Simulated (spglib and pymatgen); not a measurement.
Film: TiCrAs2, P-3m1 (No. 164), a = b = 3.6401 Å, c = 5.9360 Å, α = β = 90.00°, γ = 120.00°.

Substrate: Cu, Fm-3m (No. 225), a = b = c = 3.5774 Å, α = β = γ = 90.00°; face (111).

Problem. How well do low-index faces of TiCrAs2 match Cu (111)? Give a small common cell within about 3 % in length and 1 % in angle.

Solution. One answer among several that fit: lattice matching after Zur and McGill, cells up to 250 Å², about 3 % in length and 1 % in angle, strain as put on the film; geometry alone, chemistry at the interface ignored.

```tsv
film face	film meshes	substrate meshes	area (Å²)	side 1 (Å)	side 2 (Å)	angle (°)	strain 1 (%)	strain 2 (%)
(001)	9	19	105.3	11.03	11.03	60.0	+1.0	+1.0
(100)	6	23	127.5	9.12	14.08	82.8	-2.9	+1.1
(110)	5	34	188.4	13.39	14.08	88.1	-0.4	+1.1
(012)	5	27	149.6	9.12	16.59	81.5	-2.9	-2.1
```

Cu: Structure: Materials Project mp-30, relaxed with DFT.

Structure: Materials Project mp-1216963, relaxed with DFT. Worked out with spglib and pymatgen to 0.01 Å.
